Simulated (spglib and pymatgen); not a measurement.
Space group P4/ncc, origin choice 1 (No. 130); a = b = 8.5551 Å, c = 13.0768 Å, α = β = γ = 90.00°

```json
[
 {"atom": "Tl", "site": "16g", "symmetry": "1", "x": "0.3827", "y": "0.3284", "z": "0.0962"},
 {"atom": "Pb", "site": "4c", "symmetry": "4..", "x": "0.0000", "y": "0.5000", "z": "0.2113"},
 {"atom": "Se", "site": "4c", "symmetry": "4..", "x": "0.5000", "y": "0.0000", "z": "0.0045"},
 {"atom": "Se", "site": "8f", "symmetry": "..2", "x": "0.1721", "y": "0.1721", "z": "0.2500"}
]
```

Q: How many optical modes are there at Γ, of which symmetry, and which show in IR and Raman spectra?

A: Point group 4/mmm, 32 atoms in the primitive cell, 96 modes. Γ = 6A1g + 7A2g + 5B1g + 4B2g + 13Eg + 6A1u + 7A2u + 5B1u + 4B2u + 13Eu. Acoustic: A2u + Eu. IR active: 6A2u + 12Eu. Raman active: 6A1g + 5B1g + 4B2g + 13Eg. Silent: 7A2g + 6A1u + 5B1u + 4B2u. (Labels as in phonopy's character tables, standard setting.)

Q: State what symmetry allows for the dielectric, piezoelectric and elastic tensors.

A: 
```
Item                                                                                    Value
------------------------  -------------------------------------------------------------------
Point group                                                                             4/mmm
Centre of inversion                                                                       yes
Chiral (Sohncke) group                                                                     no
Spontaneous polarisation                                                            forbidden
Dielectric tensor                                       2 independent; non-zero ε11, ε22, ε33
Piezoelectric tensor                                                                 all zero
Elastic tensor            6 independent; non-zero C11, C12, C13, C22, C23, C33, C44, C55, C66
```

(Cartesian frame: a along x, b in the xy plane; Voigt indices.)

Coordinates from mp-1195087 of the Materials Project (computed, not measured). Worked out with spglib and pymatgen to 0.01 Å.
